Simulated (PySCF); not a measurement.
Gas-phase reaction: WOCl₄ + 3 Cl ⇌ WCl₆ + ClO

Computed with PySCF (xtb for GFN2) and rigid-rotor harmonic-oscillator thermochemistry at 1 bar. † marks an energy on the PBE0/def2-TZVP geometry and frequencies; other levels use their own. Open shells (unrestricted): Cl (multiplicity 2, electronic degeneracy 6), ClO (multiplicity 2, electronic degeneracy 4); the rest are closed-shell singlets. GFN2 has no spin-polarisation term. Spin-orbit splitting is ignored; it lowers the true energy and changes the entropy of Cl, ClO. B3LYP is the form with VWN-RPA correlation. W: scalar-relativistic def2 core potential, no spin-orbit coupling. The harmonic model lacks anharmonicity and excited electronic states, which grow with temperature; levels with a mode under 35 cm⁻¹ are left out. Soft modes under 120 cm⁻¹ make the harmonic entropy rough for WOCl₄, WCl₆.

```csv
level,"ΔE electronic, kJ","ΔH°(298 K), kJ","ΔS°(298 K), J/K","ΔG°(1000 K), kJ"
B3LYP/def2-TZVP†,-141,-141,-248,107
BLYP/def2-TZVP†,-165,-165,-248,83
GFN2-xTB,-351,-351,-242,-109
PBE/def2-TZVP†,-232,-232,-248,16
PBE0/def2-QZVP†,-182,-182,-248,66
PBE0/def2-SVP†,-155,-155,-248,93
PBE0/def2-TZVP,-181,-182,-248,66
r2SCAN/def2-TZVP†,-209,-209,-248,39
LDA/def2-TZVP†,-362,-362,-248,-114
ωB97M-V/def2-TZVP†,-164,-164,-248,83
```
ΔH° is lowest at LDA/def2-TZVP† and highest at B3LYP/def2-TZVP†. No reference value is set beside these.
